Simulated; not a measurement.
## How fast states decay through Na2ZnF4

Aim: relax a made-up compound, Na2ZnF4, and see how good a tunnel barrier it would be. It is built by putting Na for K in the K2ZnF4 structure of space group I4/mmm, with the volume rescaled by atomic radii. The parent structure comes from the Materials Project.

Main program and level: unnamed code; PBEsol DFT, plane waves, PAW files, in the first sound run; inputs show where later runs differ.

Report form: the programs' logs are mostly left out.

The structure was built from a prototype and need not be the compound's stable phase.

### 1. Starting point

Symmetry: I4/mmm, No. 139, tetragonal system. Conventional cell: a = 3.754 Å, b = 3.754 Å, c = 12.101 Å, α = 90.00°, β = 90.00°, γ = 90.00°. Nearest to Na lie 9 F at 2.41 to 2.66 Å. Nearest to Zn lie 6 F at 1.88 Å. Nearest to F lie 2 Zn at 1.88 Å and 4 Na at 2.57 Å. Nearest to F lie 1 Zn at 1.88 Å and 5 Na at 2.41 to 2.66 Å. It derives from K2ZnF4. Na for K in the K2ZnF4 structure of space group I4/mmm. Farther neighbours and most contacts between anions are not listed.

### 2. Cell and atoms at rest

The substituted atoms don't fit the parent's cell, so cell and atoms relax together. A small smearing keeps the run stable in case the gap closes on the way.

File input.yaml:

```yaml
crystal:
  lattice:
    - [-1.8768459957, 1.8768459957, 6.0507345251]
    - [1.8768459957, -1.8768459957, 6.0507345251]
    - [1.8768459957, 1.8768459957, -6.0507345251]
  atoms:
    - { symbol: Na, position: [0.35478765, 0.35478765, 0.0] }
    - { symbol: Na, position: [0.64521235, 0.64521235, 0.0] }
    - { symbol: Zn, position: [0.0, 0.0, 0.0] }
    - { symbol: F, position: [0.0, 0.5, 0.5] }
    - { symbol: F, position: [0.5, 0.0, 0.5] }
    - { symbol: F, position: [0.84463369, 0.84463369, 0.0] }
    - { symbol: F, position: [0.15536631, 0.15536631, 0.0] }
kpoints:
  mp_grid: { grid: [8, 8, 8] }
scf:
  occupations: { method: gaussian, width: 0.03 }
hamiltonian:
  xc: pbesol
output:
  forces: true
  stress: true
relax:
  f_tol: 0.02
  max_steps: 60
  cell: {}
```

Started as:

```
$ dft run input.yaml --threads 2 --pin off --max-ram 4096MiB --backend cpu --events-out ev --progress --plain --runs-dir out
```

Elapsed: 45 s, on 2 threads of Arm Neoverse V2, shared host; peak memory 0.46 GiB.

Relaxation path:

```
step  energy less that of the first step (eV)  largest force component (eV/Å)  pressure (GPa)  volume (Å³)
   1                                   0.0000                          2.3627           12.15        85.26
   2                                  -0.4401                          1.0633            5.65        88.05
   3                                  -0.6080                          0.2296            0.38        91.57
   4                                  -0.6138                          0.0389            0.21        91.16
   5                                  -0.6130                          0.0089           -0.07        91.60
   6                                  -0.6133                          0.0064           -0.01        91.54
  7*                                  -0.6689                          0.0056            1.01        91.54
   8                                  -0.6716                          0.0238            0.17        92.71
   9                                  -0.6706                          0.0060           -0.01        93.05
 10*                                  -0.6774                          0.0060            0.03        93.05
  11                                  -0.6773                          0.0020           -0.01        93.10
 12*                                  -0.6775                          0.0021           -0.01        93.10
```

Relaxation steps marked * repeat the geometry before them on a plane-wave basis chosen anew for their cell, so energy and pressure can jump there.

The run keeps the 16 symmetry operations that it works with, so distortions that break them were not tested.

```
conventional cell, symmetrised  before   after  change
                         a (Å)   3.754   3.991  +6.3 %
                         b (Å)   3.754   3.991  +6.3 %
                         c (Å)  12.101  11.689  -3.4 %
              volume (Å³/atom)   12.18   13.30  +9.2 %
```

The atoms that moved most (Å, as changes of fractional coordinates times the final cell):

```
atom     dx     dy      dz  length
  F6  0.000  0.000  -0.170   0.170
  F7  0.000  0.000   0.170   0.170
 Na2  0.000  0.000  -0.015   0.015
 Na1  0.000  0.000   0.015   0.015
```

The relaxed structure:

```cif
data_structure
_symmetry_space_group_name_H-M 'P 1'
_symmetry_Int_Tables_number 1
_cell_length_a 6.4903
_cell_length_b 6.4903
_cell_length_c 6.4903
_cell_angle_alpha 144.186
_cell_angle_beta 144.186
_cell_angle_gamma 51.549
_cell_volume 93.10
loop_
_atom_site_label
_atom_site_type_symbol
_atom_site_fract_x
_atom_site_fract_y
_atom_site_fract_z
_atom_site_occupancy
Na1 Na 0.35610 0.35610 0.00000 1
Na2 Na 0.64390 0.64390 0.00000 1
Zn3 Zn 0.00000 0.00000 0.00000 1
F4 F 0.00000 0.50000 0.50000 1
F5 F 0.50000 0.00000 0.50000 1
F6 F 0.83006 0.83006 0.00000 1
F7 F 0.16994 0.16994 0.00000 1
```

This step gave:

```
free energy  : -9440.6924 eV
Fermi energy : 4.307 eV
pressure     : -0.006843 GPa
```

The largest force component on a free atom ends at 0.0021 eV/Å.

### 3. The bulk crystal and its band edges

The energy window and the wavevectors of the next steps follow from the band edges, so these are searched first, off the mesh as well.

File input.yaml:

```yaml
crystal:
  lattice:
    - [-1.9955844467, 1.9955844467, 5.8445539732]
    - [1.9955844467, -1.9955844467, 5.8445539732]
    - [1.9955844467, 1.9955844467, -5.8445539732]
  atoms:
    - { symbol: Na, position: [0.3561032814, 0.3561032814, 0.0] }
    - { symbol: Na, position: [0.6438967186, 0.6438967186, 0.0] }
    - { symbol: Zn, position: [0.0, 0.0, 0.0] }
    - { symbol: F, position: [0.0, 0.5, 0.5] }
    - { symbol: F, position: [0.5, 0.0, 0.5] }
    - { symbol: F, position: [0.8300556338, 0.8300556338, 0.0] }
    - { symbol: F, position: [0.1699443662, 0.1699443662, 0.0] }
kpoints:
  mp_grid: { grid: [8, 8, 8] }
  band_path: { path: [VBM, CBM], npoints: 30 }
scf:
  occupations: { method: fixed }
hamiltonian:
  xc: pbesol
output:
  eigenvalues: true
  write_potential: true
  write_density: true
  volumetric_format: npy
  elf: true
```

Elapsed: 12 s, on 2 threads; peak memory 0.46 GiB.

Numbers from this step:

```yaml
free_energy: -9440.6923 eV
fermi_energy: 2.424 eV
gap_on_the_k_mesh: 3.765 eV
gap_on_path: 3.765 eV, by band count; negative where bands overlap
direct_gap_on_path: 5.218 eV
edge_places_on_path: 0, 1.116 1/A along the path
```

The electronic bands at the labelled points (eV, zero at the Fermi level (highest filled level under fixed occupations); v1 is the highest filled band, c1 the lowest empty one):

```
  point     v4     v3     v2     v1    c1    c2
    VBM  -1.60  -1.25  -0.24   0.00  9.13  9.16
halfway  -1.63  -1.44  -1.06  -0.67  5.61  8.94
    CBM  -1.57  -1.50  -1.45  -1.45  3.77  7.90
```

ELF in the ac plane of the conventional cell at fractional y = 0.000, with atoms of Na and Zn and F within 0.2 Å of it. It is the smooth field of the valence electrons, not physical close to the nuclei.

Ten even steps from '0' (0.00) to '9' (0.80), each cell a mean:
```
00115998982100
11102578741111
77520012101467
79972000014898
89973100015899
77641000002567
22100000000012
56510000000256
36620000000475
66301244320146
11015899973001
00148987997200
00048998996200
32003688752013
66510122100266
46620000000475
55300000000145
22210000000122
98852000013689
79974100025998
89852000003799
54310234310245
11113799861111
00115987983100
```
Columns run along a (4.0 Å), rows up along c (11.7 Å), edges of the conventional cell, whose origin can differ from the input's. Atoms in or near the plane, at fractional coordinates: Na at (0.00, 0.36), Na at (0.00, 0.64), Zn at (0.00, 0.00), F at (0.50, 0.00), F at (0.50, 0.50), F at (0.00, 0.83), F at (0.00, 0.17).

Valence density in the ac plane of the conventional cell at fractional y = 0.000, with atoms of Na and Zn and F within 0.2 Å of it. It is the smooth field of the valence electrons, not physical close to the nuclei.

Ten steps, logarithmic in the rise over the least value, from '0' (0 e/Å³) to '9' (29 e/Å³), each cell a mean:
```
86312467531247
32101122210112
43200000000123
76410000000257
76310000000246
32100000000013
11000000000001
75200000000146
87400000000268
64100000000035
00001244320000
00002577641000
00002467531000
11000122210001
76300000000147
87400000000258
54100000000024
11000000000001
43200000000124
76410000000257
65310000000246
22100000000112
43211244321124
97422577642259
```
Columns run along a (4.0 Å), rows up along c (11.7 Å), edges of the conventional cell, whose origin can differ from the input's. Atoms in or near the plane, at fractional coordinates: Na at (0.00, 0.36), Na at (0.00, 0.64), Zn at (0.00, 0.00), F at (0.50, 0.00), F at (0.50, 0.50), F at (0.00, 0.83), F at (0.00, 0.17).

Electrostatic potential energy in the ac plane of the conventional cell at fractional y = 0.000, with atoms of Na and Zn and F within 0.2 Å of it. With pseudopotentials it is smooth inside the atoms' cores, unlike the true potential.

Ten even steps from '0' (-42 eV) to '9' (9 eV), each cell a mean:
```
12478511278631
56899988999876
67999999999986
01699999999940
12799999999951
78999999999998
88999999999988
13689999999852
00589999998720
35789999999864
88999866799998
99998400169999
99999511379999
78899988999988
12689999999851
00589999999720
45799999999874
99999999999999
57999999999986
01699999999940
13799999999962
78999999999998
34689866799854
01378300158520
```
Columns run along a (4.0 Å; values clipped at the 3rd and 97th percentile), rows up along c (11.7 Å), edges of the conventional cell, whose origin can differ from the input's. Atoms in or near the plane, at fractional coordinates: Na at (0.00, 0.36), Na at (0.00, 0.64), Zn at (0.00, 0.00), F at (0.50, 0.00), F at (0.50, 0.50), F at (0.00, 0.83), F at (0.00, 0.17).

The searched edges give 3.77 eV, as on the mesh.

### 4. Decaying states in the gap, plane (001), k-mesh 6×6×6

This step: PBEsol DFT, plane waves, PAW files; complex bands by layer matching along the plane's normal.

The same crystal is laid in a cell whose first two vectors span the (001) plane (indices of the standard conventional cell, whose axes can be ordered otherwise than in the bulk input). At fixed energy and wavevector in the plane the solver finds all kz, real and complex. A few wavevectors are listed, (0, 0), (-0.5, -0.5) and (0.5, 0) in units of the plane's reciprocal vectors; the slowest state needn't be among them.

File input.yaml:

```yaml
crystal:
  lattice:
    - [3.991168893, 0.0, 0.0]
    - [0.0, 3.991168893, 0.0]
    - [1.995584447, 1.995584447, 5.844553973]
  atoms:
    - { symbol: Na, position: [0.6438967186, 0.6438967186, 0.7122065628] }
    - { symbol: Na, position: [0.3561032814, 0.3561032814, 0.2877934372] }
    - { symbol: Zn, position: [0.0, 0.0, 0.0] }
    - { symbol: F, position: [0.5, 0.0, 0.0] }
    - { symbol: F, position: [0.0, 0.5, 0.0] }
    - { symbol: F, position: [0.1699443662, 0.1699443662, 0.6601112676] }
    - { symbol: F, position: [0.8300556338, 0.8300556338, 0.3398887324] }
kpoints:
  mp_grid: { grid: [6, 6, 6] }
scf:
  occupations: { method: fixed }
hamiltonian:
  xc: pbesol
output:
  eigenvalues: true
  transmission:
    leads: [[0, 0]]
    kpoints: [[0.0, 0.0], [-0.5, -0.5], [0.5, 0.0]]
    e_range: [-1.0, 4.77]
    de: 0.14
```

Elapsed: 11 s, on 2 threads; peak memory 0.47 GiB.

This step gave:

| Item | Value |
| --- | --- |
| free energy | -9440.6924 eV |
| gap on the k-mesh | 3.766 eV |
| level to which the leads are filled | 1.883 eV from the Fermi level |
| decay constant at the filling level, zone centre | 0.4448 Å⁻¹ |
| decay constant at the filling level, slowest listed point | 0.4448 Å⁻¹ |

K parallel (0, 0); values up to 1.5 1/Å, a degenerate pair printed once or twice; energies at which all values exceed this have no row. Table of Im kz of the slowest decaying states by energy, zero at the highest filled level on the SCF mesh:

```
energy (eV)  decay 1 (Å⁻¹)  decay 2 (Å⁻¹)  decay 3 (Å⁻¹)  decay 4 (Å⁻¹)
      -1.00          0.513          0.526           1.12           1.35
      -0.58          0.588          0.667          0.746           1.13
      -0.16          0.540          0.871          0.885           1.14
      -0.02          0.536          0.921          0.926           1.14
       0.26          0.530          0.982           1.06           1.14
       0.68          0.518           1.06           1.14           1.22
       1.10          0.500           1.11           1.14           1.40
       1.52          0.477           1.11           1.13           1.16
       1.80          0.456           1.06           1.12           1.18
       2.22          0.418           1.01           1.11           1.21
       2.64          0.368          0.969           1.10           1.24
       3.06          0.301          0.938           1.08           1.26
       3.48          0.197          0.910           1.07           1.26
       3.90          0.884           1.05           1.24           1.29
       4.32          0.857           1.03           1.22           1.30
       4.74          0.830           1.00           1.20           1.32
```

K parallel (-0.5, -0.5); values up to 1.5 1/Å, a degenerate pair printed once or twice; energies at which all values exceed this have no row. Table of Im kz of the slowest decaying states by energy, zero at the highest filled level on the SCF mesh:

```
energy (eV)  decay 1 (Å⁻¹)  decay 2 (Å⁻¹)  decay 3 (Å⁻¹)  decay 4 (Å⁻¹)
      -1.00          0.341          0.577              -              -
      -0.72          0.485          0.562              -              -
      -0.44          0.506          0.583              -              -
      -0.16          0.448          0.660              -              -
      -0.02          0.540          0.692              -              -
       0.12          0.589          0.722              -              -
       0.40          0.649          0.775              -              -
       0.68          0.690          0.821              -              -
       0.96          0.720          0.861              -              -
       1.24          0.744          0.896              -              -
       1.52          0.764          0.928           1.50              -
       1.80          0.781          0.956           1.48              -
       2.22          0.800          0.993           1.44              -
       2.50          0.811           1.01           1.41              -
       2.78          0.819           1.03           1.39              -
       3.06          0.826           1.05           1.36              -
       3.34          0.831           1.06           1.34              -
       3.62          0.835           1.07           1.31              -
       3.90          0.838           1.08           1.29              -
       4.18          0.839           1.08           1.26           1.49
       4.46          0.840           1.08           1.24           1.48
       4.74          0.839           1.08           1.21           1.47
```

K parallel (0.5, 0); values up to 1.5 1/Å, a degenerate pair printed once or twice; energies at which all values exceed this have no row. Table of Im kz of the slowest decaying states by energy, zero at the highest filled level on the SCF mesh:

```
energy (eV)  decay 1 (Å⁻¹)  decay 2 (Å⁻¹)  decay 3 (Å⁻¹)  decay 4 (Å⁻¹)
      -1.00          0.389           1.17           1.23              -
      -0.72          0.443           1.19           1.30              -
      -0.44          0.449           1.24           1.33           1.49
      -0.16          0.298           1.36           1.36              -
      -0.02          0.493           1.31           1.37           1.40
       0.12          0.570           1.23           1.38           1.48
       0.40          0.669           1.15           1.39              -
       0.68          0.740           1.11           1.40              -
       0.96          0.795           1.07           1.41              -
       1.24          0.840           1.05           1.42              -
       1.52          0.875           1.03           1.42              -
       1.80          0.903           1.01           1.42              -
       2.22          0.934          0.994           1.42              -
       2.50          0.951          0.982           1.41              -
       2.78          0.969          0.969           1.41              -
       3.06          0.953          0.989           1.41              -
       3.34          0.931           1.01           1.40              -
       3.62          0.903           1.05           1.40              -
       3.90          0.871           1.09           1.39              -
       4.18          0.834           1.15           1.38              -
       4.46          0.795           1.32           1.37              -
       4.74          0.753           1.20           1.36              -
```

At +1.94 eV, the grid energy nearest the filling level (the middle of the gap on the SCF mesh), the slowest state at the listed wavevectors decays with κ = 0.445 Å⁻¹, its amplitude falling by e over 2.2 Å. Through 1 nm of this crystal that state's transmission falls by exp(−2 × 0.445 Å⁻¹ × 10 Å) = 1.4e-4.

### 5. Decay over the two-dimensional zone

The listed points could miss the slowest state, so one energy near mid-gap is solved on a mesh of 8×8.

Edit input.yaml of step 4 so:

```diff
@@ -21,6 +21,2 @@
   eigenvalues: true
-  transmission:
-    leads: [[0, 0]]
-    kpoints: [[0.0, 0.0], [-0.5, -0.5], [0.5, 0.0]]
-    e_range: [-1.0, 4.77]
-    de: 0.14
+  transmission: { leads: [[0, 0]], kmesh: [8, 8], e_range: [1.88, 1.89], de: 0.05 }
```

It took 7.7 s on 2 threads; peak memory 0.49 GiB; 15 s of CPU time.

Numbers from this step:

```
least decay constant on the mesh : 0.4499 Å⁻¹
```

Slowest decay constant (1/Å; 0 where a channel is open) over k1 and k2. At 1.8800 eV from the Fermi level.

Ten even steps from '0' (0.45) to '9' (1.00):
```
66977796
99764679
87621267
87410147
87621267
99764679
66977796
66988896
```
Columns: k1 (b1) from -0.5 to 0.375; rows upwards: k2 (b2) from -0.5 to 0.375.

The least value on the mesh is 0.450 Å⁻¹ at +1.88 eV. At that energy the listed points give about 0.450 Å⁻¹ by interpolation, so the mesh holds no clearly slower state.

(Continued in part 2 of 2.)

[Logs are printed without paths, hosts, clocks, repeated set-up lines and the standing remarks that a program may print on its own settings, such as how far it seeks lower states.]

[Hosts, paths, dates, database ids (printed as entryN), source tags and the programs' standing remarks are cut or masked in the printed files.]
